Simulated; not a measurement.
Band structure of SrCa3 (P1, 4 atoms in the cell).

```
SrCa3
1.0
    0.00000     4.51788     4.51788
    4.51788     0.00000     4.51788
    4.51788     4.51788     0.00000
Sr Ca
1 3
Direct
  0.00502   0.99748   0.99525
  0.23970   0.25792   0.24915
  0.75125   0.74340   0.75151
  0.50403   0.50120   0.50409
```

Method: LDA (PW92), PAW files made with PBE (plane waves).

Settings: basis.ecutwfc = 420 eV; kpoints.mp_grid.grid = 3 3 3; hamiltonian.xc = lda; hamiltonian.pseudopotentials = {kind: paw} (the program's default PAW files); scf.occupations.method = gaussian; scf.occupations.width = 0.2 eV; kpoints.band_path.npoints = 8.

The starting cell comes from a database of computed structures (which also holds hypothetical and non-ambient phases and stackings), without a prior relaxation at this level. Its atoms were displaced at random from the sites of space group no. 225.

Levels in eV from the Fermi level, bands 17 to 24:
| point | 17 | 18 | 19 | 20 | 21 | 22 | 23 | 24 |
|---|---|---|---|---|---|---|---|---|
| Γ | -3.93 | -0.02 | -0.02 | 0.19 | 0.19 | 0.19 | 0.42 | 0.43 |
| X | -1.99 | -1.91 | -1.06 | -0.88 | 0.07 | 0.07 | 1.16 | 1.18 |
| W | -1.66 | -1.58 | -1.56 | -1.45 | 0.60 | 0.63 | 0.65 | 0.81 |
| K | -1.83 | -1.74 | -1.71 | -0.71 | 0.03 | 0.65 | 0.90 | 1.01 |
| L | -2.42 | -2.38 | 0.02 | 0.03 | 0.26 | 0.27 | 0.59 | 0.68 |
| U | -1.84 | -1.73 | -1.70 | -0.71 | 0.03 | 0.66 | 0.90 | 1.01 |

Bands cross the Fermi level along this path, so the cell is metallic at this level.

Keys are those of the program.
